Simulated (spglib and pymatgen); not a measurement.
CsScCl3 structure problem

```yaml
crystal:
  lattice:
    - [7.52482, 0.00000, 0.00000]
    - [-3.76241, 6.51669, 0.00000]
    - [0.00000, 0.00000, 5.96928]
  atoms:
    - { symbol: Cs, position: [0.66667, 0.33333, 0.25000] }
    - { symbol: Cs, position: [0.33333, 0.66667, 0.75000] }
    - { symbol: Sc, position: [0.00000, 0.00000, 0.00000] }
    - { symbol: Sc, position: [0.00000, 0.00000, 0.50000] }
    - { symbol: Cl, position: [0.16290, 0.32580, 0.25000] }
    - { symbol: Cl, position: [0.83710, 0.67420, 0.75000] }
    - { symbol: Cl, position: [0.67420, 0.83710, 0.25000] }
    - { symbol: Cl, position: [0.32580, 0.16290, 0.75000] }
    - { symbol: Cl, position: [0.16290, 0.83710, 0.25000] }
    - { symbol: Cl, position: [0.83710, 0.16290, 0.75000] }
```

Question: Give it as an XYZ file.

Answer: 
```xyz
10
Lattice="7.5248 0.0000 0.0000 -3.7624 6.5167 0.0000 0.0000 0.0000 5.9693" Properties=species:S:1:pos:R:3 pbc="T T T"
Cs     3.7624     2.1722     1.4923
Cs     0.0000     4.3445     4.4770
Sc     0.0000     0.0000     0.0000
Sc     0.0000     0.0000     2.9846
Cl     0.0000     2.1231     1.4923
Cl     3.7624     4.3935     4.4770
Cl     1.9237     5.4551     1.4923
Cl     1.8387     1.0616     4.4770
Cl    -1.9237     5.4551     1.4923
Cl     5.6861     1.0616     4.4770
```

The structure is the DFT-relaxed one (GGA, GGA+U or r2SCAN) of Materials Project entry mp-27359. (spglib and pymatgen; tolerance 0.01 Å.)
